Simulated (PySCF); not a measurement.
Job for PySCF: D3(BJ) and D4 dispersion corrections on C5H6O (SMILES Cc1ccco1).

```python
from pyscf import gto
from pyscf.dispersion import dftd3, dftd4

mol = gto.M(
    atom='''
    C    -1.90214973    0.18429356   -0.06910777
    C    -0.42788985    0.04583452   -0.01639198
    C     0.40963972   -0.99978133    0.20675453
    C     1.74502440   -0.48538393    0.12659927
    C     1.62392669    0.83604511   -0.13950624
    O     0.30629574    1.17898980   -0.23037890
    H    -2.26181236    0.89080689    0.68299172
    H    -2.23238888    0.54546494   -1.04618150
    H    -2.36976049   -0.78168863    0.11585693
    H     0.11393850   -2.01625264    0.40487318
    H     2.66471146   -1.03134555    0.25127945
    H     2.33046481    1.63301725   -0.28678866
    ''',
    basis='def2-svp',
    charge=0, spin=0, verbose=0, max_memory=1800)
d3, d4 = {}, {}
for xc in ['hf', 'pbe', 'blyp', 'revpbe', 'tpss', 'r2scan', 'b3lyp', 'pbe0', 'bhlyp', 'camb3lyp', 'b2plyp']:
    d3[xc] = float(dftd3.DFTD3Dispersion(mol, xc=xc, version='d3bj', atm=False).get_dispersion()['energy'])
    print(f'D3(BJ) {xc:10s} {d3[xc]:14.8f} Eh')
for xc in ['hf', 'pbe', 'blyp', 'revpbe', 'tpss', 'r2scan', 'b3lyp', 'pbe0', 'bhlyp', 'camb3lyp', 'b2plyp']:
    d4[xc] = float(dftd4.DFTD4Dispersion(mol, xc={'camb3lyp': 'cam-b3lyp'}.get(xc, xc), atm=True).get_dispersion()['energy'])
    print(f'D4     {xc:10s} {d4[xc]:14.8f} Eh')
```

Output:

```
D3(BJ) hf            -0.07734874 Eh
D3(BJ) pbe           -0.00919024 Eh
D3(BJ) blyp          -0.01924044 Eh
D3(BJ) revpbe        -0.02375452 Eh
D3(BJ) tpss          -0.01143352 Eh
D3(BJ) r2scan        -0.00256128 Eh
D3(BJ) b3lyp         -0.01564719 Eh
D3(BJ) pbe0          -0.00781172 Eh
D3(BJ) bhlyp         -0.01198367 Eh
D3(BJ) camb3lyp      -0.00685222 Eh
D3(BJ) b2plyp        -0.00708132 Eh
D4     hf            -0.03616051 Eh
D4     pbe           -0.00933159 Eh
D4     blyp          -0.02103981 Eh
D4     revpbe        -0.03248455 Eh
D4     tpss          -0.01263729 Eh
D4     r2scan        -0.00235386 Eh
D4     b3lyp         -0.01491092 Eh
D4     pbe0          -0.00779031 Eh
D4     bhlyp         -0.01033235 Eh
D4     camb3lyp      -0.00776236 Eh
D4     b2plyp        -0.00650523 Eh
```

The run finished.

Cost: about 0.04 core-seconds (a rough figure).
